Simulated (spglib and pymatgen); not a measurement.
Ba2PtAu structure problem

The cell below is in an arbitrary setting: basis, origin, orientation and order of atoms are not standard.

```cif
data_Au2Ba4Pt2
_chemical_formula_sum 'Au2 Ba4 Pt2'
_space_group_name_H-M_alt 'P 1'
_space_group_IT_number 1
_cell_length_a 8.00001
_cell_length_b 6.41654
_cell_length_c 12.94796
_cell_angle_alpha 29.359
_cell_angle_beta 61.401
_cell_angle_gamma 52.514
loop_
_space_group_symop_operation_xyz
  'x, y, z'
loop_
_atom_site_label
_atom_site_type_symbol
_atom_site_fract_x
_atom_site_fract_y
_atom_site_fract_z
_atom_site_occupancy
Au1 Au 0.35402 0.96653 0.36123 1
Au2 Au 0.85402 0.46653 0.86123 1
Ba1 Ba 0.99850 0.61100 0.00570 1
Ba2 Ba 0.88617 0.49867 0.39337 1
Ba3 Ba 0.49850 0.11100 0.50570 1
Ba4 Ba 0.38617 0.99867 0.89337 1
Pt1 Pt 0.52955 0.14205 0.03675 1
Pt2 Pt 0.02955 0.64205 0.53675 1
```

Problem. Reduce this cell to its standard setting and name the space group.

Solution. Orthorhombic, point group mm2, Pearson symbol oS8; the primitive cell holds 4 atoms. Sites, in one of the equivalent choices of origin:

Space group Amm2 (No. 38); a = 4.7779 Å, b = 4.4571 Å, c = 12.0342 Å, α = β = γ = 90.00°

| atom | site | symmetry | x | y | z |
|---|---|---|---|---|---|
| Ba | 2b | mm2 | 0.5000 | 0.5000 | 0.3618 |
| Ba | 2a | mm2 | 0.0000 | 0.0000 | 0.1371 |
| Pt | 2b | mm2 | 0.5000 | 0.5000 | 0.0750 |
| Au | 2a | mm2 | 0.0000 | 0.0000 | 0.4261 |

Coordinates from mp-1228329 of the Materials Project (computed, not measured). Analysis: spglib and pymatgen, 0.01 Å.
